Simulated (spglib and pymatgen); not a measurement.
Space group Pm (No. 6); a = 6.601 Å, b = 4.932 Å, c = 8.655 Å, α = 90.00°, β = 90.77°, γ = 90.00°

```
atom  site  symmetry       x       y       z
----  ----  --------  ------  ------  ------
Ba      1b         m  0.3694  0.5000  0.8180
Ba      1a         m  0.8707  0.0000  0.6774
Ba      1a         m  0.6314  0.0000  0.1829
Sr      1b         m  0.1333  0.5000  0.3183
Ag      1b         m  0.6103  0.5000  0.4622
Ag      1b         m  0.8917  0.5000  0.9726
Ag      1a         m  0.3784  0.0000  0.5263
Ag      1a         m  0.1149  0.0000  0.0424
```

Task: Do the factor-group analysis of the Γ-point phonons.

Result: Point group m, 8 atoms in the primitive cell, 24 modes. Γ = 16A' + 8A''. Acoustic: 2A' + A''. IR active: 14A' + 7A''. Raman active: 14A' + 7A''. Silent: none. (Labels as in phonopy's character tables, standard setting.)

The structure is the DFT-relaxed one (GGA, GGA+U or r2SCAN) of Materials Project entry mp-1228028. Worked out with spglib and pymatgen to 0.01 Å.
